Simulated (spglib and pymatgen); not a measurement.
## BaV2Cu3H2O10 structure problem

```yaml
crystal:
  lattice:
    - [5.15994, -2.99415, 0.00000]
    - [5.15994, 2.99415, 0.00000]
    - [-3.69680, 0.00000, 6.92023]
  atoms:
    - { symbol: Ba, position: [0.00000, 0.00000, 0.50000] }
    - { symbol: V, position: [0.41440, 0.41440, 0.73040] }
    - { symbol: V, position: [0.58560, 0.58560, 0.26960] }
    - { symbol: Cu, position: [0.00000, 0.00000, 0.00000] }
    - { symbol: Cu, position: [0.50000, 0.00000, 0.00000] }
    - { symbol: Cu, position: [0.00000, 0.50000, 0.00000] }
    - { symbol: H, position: [0.73870, 0.73870, 0.72650] }
    - { symbol: H, position: [0.26130, 0.26130, 0.27350] }
    - { symbol: O, position: [0.79110, 0.79110, 0.87600] }
    - { symbol: O, position: [0.20890, 0.20890, 0.12400] }
    - { symbol: O, position: [0.28120, 0.76680, 0.81600] }
    - { symbol: O, position: [0.71880, 0.23320, 0.18400] }
    - { symbol: O, position: [0.23320, 0.71880, 0.18400] }
    - { symbol: O, position: [0.76680, 0.28120, 0.81600] }
    - { symbol: O, position: [0.27880, 0.27880, 0.79790] }
    - { symbol: O, position: [0.72120, 0.72120, 0.20210] }
    - { symbol: O, position: [0.66840, 0.66840, 0.51580] }
    - { symbol: O, position: [0.33160, 0.33160, 0.48420] }
```

Q: Give the reciprocal lattice vectors (with 2π) and the volume of the Brillouin zone.

A: rows in 1/Å:
```
 0.6088  -1.0492   0.3252
 0.6088   1.0492   0.3252
 0.0000   0.0000   0.9079
```

Zone volume 1.160 Å⁻³.

Q: Reduce the Γ-centred 7×7×5 Monkhorst–Pack mesh by symmetry and time reversal: how many points are left?

A: 72 of 245.

The structure is the DFT-relaxed one (GGA, GGA+U or r2SCAN) of Materials Project entry mp-697492. Worked out with spglib and pymatgen to 0.01 Å.
